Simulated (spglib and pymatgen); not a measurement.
**BaReH9 in P6₃/mmc**

Space group P6₃/mmc (No. 194); a = 5.2252 Å, b = 5.2252 Å, c = 9.6905 Å, α = 90.00°, β = 90.00°, γ = 120.00°

```
atom  site  symmetry       x       y       z
----  ----  --------  ------  ------  ------
Ba      2a      -3m.  0.0000  0.0000  0.0000
Re      2c      -6m2  0.3333  0.6667  0.2500
H      12k       .m.  0.0664  0.5332  0.1264
H       6h       mm2  0.1497  0.2994  0.2500
```

The cell is strained by -3 % along [111]; perpendicular directions and fractional coordinates are kept.

Task: Which space group has the crystal after this change?

Result: Monoclinic, point group 2/m (order 4, from 24), Pearson symbol mS44. Geometry alone; nothing is said of energy. Sites in one of the equivalent settings:

Space group C2/c (No. 15); a = 5.1903 Å, b = 9.0504 Å, c = 9.4660 Å, α = γ = 90.00°, β = 91.46°

```csv
atom,site,symmetry,x,y,z
Ba,4a,-1,0.0000,0.0000,0.0000
Re,4e,2,0.0000,0.3333,0.2500
H,8f,1,0.2002,0.2666,0.1264
H,8f,1,0.0000,0.4668,0.1264
H,8f,1,0.2002,0.2666,0.3736
H,8f,1,0.2754,0.4251,0.2500
H,4e,2,0.0000,0.1497,0.2500
```

The structure is the DFT-relaxed one (GGA, GGA+U or r2SCAN) of Materials Project entry mp-28911. Worked out with spglib and pymatgen to 0.01 Å.
